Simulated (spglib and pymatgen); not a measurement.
Space group Pc (No. 7); a = 5.611 Å, b = 5.901 Å, c = 9.860 Å, α = 90.00°, β = 124.62°, γ = 90.00°

| atom | site | symmetry | x | y | z |
|---|---|---|---|---|---|
| Ca | 2a | 1 | 0.0008 | 0.2537 | 0.0004 |
| Ca | 2a | 1 | 0.7398 | 0.3091 | 0.2546 |
| Nd | 2a | 1 | 0.2622 | 0.1898 | 0.7458 |
| Ru | 2a | 1 | 0.4994 | 0.2506 | 0.4992 |
| O | 2a | 1 | 0.6011 | 0.5338 | 0.4313 |
| O | 2a | 1 | 0.3937 | 0.0301 | 0.0676 |
| O | 2a | 1 | 0.8459 | 0.6989 | 0.2295 |
| O | 2a | 1 | 0.1576 | 0.1984 | 0.2706 |
| O | 2a | 1 | 0.7362 | 0.0706 | 0.4482 |
| O | 2a | 1 | 0.2631 | 0.5735 | 0.0527 |

**Question.** List all atoms of the conventional cell.

**Answer.** 20 atoms, in fractional coordinates:

```csv
atom,x,y,z
Ca,0.0008,0.2537,0.0004
Ca,0.0008,0.7463,0.5004
Ca,0.7398,0.3091,0.2546
Ca,0.7398,0.6909,0.7546
Nd,0.2622,0.1898,0.7458
Nd,0.2622,0.8102,0.2458
Ru,0.4994,0.2506,0.4992
Ru,0.4994,0.7494,0.9992
O,0.6011,0.4662,0.9313
O,0.6011,0.5338,0.4313
O,0.3937,0.0301,0.0676
O,0.3937,0.9699,0.5676
O,0.8459,0.3011,0.7295
O,0.8459,0.6989,0.2295
O,0.1576,0.1984,0.2706
O,0.1576,0.8016,0.7706
O,0.7362,0.0706,0.4482
O,0.7362,0.9294,0.9482
O,0.2631,0.4265,0.5527
O,0.2631,0.5735,0.0527
```

Structure: Materials Project mp-1227481, relaxed with DFT. (spglib and pymatgen; tolerance 0.01 Å.)
